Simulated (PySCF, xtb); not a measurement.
C3H6O2Si, SMILES [C@@H]1(O[SiH2]C1=O)C.

GFN2-xTB (xtb) at its own geometry gives an orbital gap of 2.46 eV and a dipole moment of 1.78 D.

Geometry: B3LYP-D3(BJ)/def2-SVP. The structure was generated by enumeration; whether it is a known compound was not checked.

Problem. What does PBE/def2-TZVP run with PySCF give? (The exact figures need the calculation; the answer reports its results.)

Solution. gap 2.86 eV (levels -5.62 and -2.76 eV), dipole 0.93 D.
